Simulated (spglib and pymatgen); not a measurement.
Space group P6₃/mmc (No. 194); a = b = 8.114 Å, c = 7.860 Å, α = β = 90.00°, γ = 120.00°

| atom | site | symmetry | x | y | z |
|---|---|---|---|---|---|
| Ho | 2b | -6m2 | 0.0000 | 0.0000 | 0.2500 |
| Ho | 6h | mm2 | 0.5081 | 0.0163 | 0.2500 |
| Si | 12k | .m. | 0.1670 | 0.3339 | 0.0002 |
| Rh | 4f | 3m. | 0.3333 | 0.6667 | 0.0309 |

### Question
Decompose the zone-centre vibrations into irreducible representations and say which are IR or Raman active.

### Answer
Point group 6/mmm, 24 atoms in the primitive cell, 72 modes. Γ = 4A1g + 2A2g + 5B1g + B2g + 5E1g + 7E2g + A1u + 5A2u + 2B1u + 4B2u + 7E1u + 5E2u. Acoustic: A2u + E1u. IR active: 4A2u + 6E1u. Raman active: 4A1g + 5E1g + 7E2g. Silent: 2A2g + 5B1g + B2g + A1u + 2B1u + 4B2u + 5E2u. (Labels as in phonopy's character tables, standard setting.)

Structure: Materials Project mp-17485, relaxed with DFT. (spglib and pymatgen; tolerance 0.01 Å.)
